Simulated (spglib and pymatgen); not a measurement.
**Al$_{5}$C$_{3}$N in P6₃mc**

Space group P6₃mc (No. 186); a = 3.3087 Å, b = 3.3087 Å, c = 21.8276 Å, α = 90.00°, β = 90.00°, γ = 120.00°

```tsv
atom	site	symmetry	x	y	z
Al	2a	3m.	0.0000	0.0000	0.1590
Al	2b	3m.	0.3333	0.6667	0.0447
Al	2b	3m.	0.3333	0.6667	0.2624
Al	2b	3m.	0.3333	0.6667	0.4528
Al	2a	3m.	0.0000	0.0000	0.3475
C	2a	3m.	0.0000	0.0000	0.2489
C	2b	3m.	0.3333	0.6667	0.3658
C	2a	3m.	0.0000	0.0000	0.0023
N	2b	3m.	0.3333	0.6667	0.1297
```

The cell is strained by -2 % along [111]; perpendicular directions and fractional coordinates are kept.

### Question
Give the symmetry of the changed crystal and its independent sites.

### Answer
Monoclinic, point group m (order 2, from 12), Pearson symbol mS36. (No energy is implied.) Sites in one of the equivalent settings:

Space group Cc (No. 9); a = 3.3072 Å, b = 5.7309 Å, c = 21.4010 Å, α = 90.00°, β = 90.34°, γ = 90.00°

| atom | site | symmetry | x | y | z |
|---|---|---|---|---|---|
| Al | 4a | 1 | 0.0000 | 0.0000 | 0.3410 |
| Al | 4a | 1 | 0.0000 | 0.3333 | 0.4553 |
| Al | 4a | 1 | 0.0000 | 0.3333 | 0.2376 |
| Al | 4a | 1 | 0.0000 | 0.3333 | 0.0472 |
| Al | 4a | 1 | 0.0000 | 0.0000 | 0.1525 |
| C | 4a | 1 | 0.0000 | 0.0000 | 0.2511 |
| C | 4a | 1 | 0.0000 | 0.3333 | 0.1342 |
| C | 4a | 1 | 0.0000 | 0.0000 | 0.4977 |
| N | 4a | 1 | 0.0000 | 0.3333 | 0.3703 |

Coordinates from mp-570079 of the Materials Project (computed, not measured). Worked out with spglib and pymatgen to 0.01 Å.
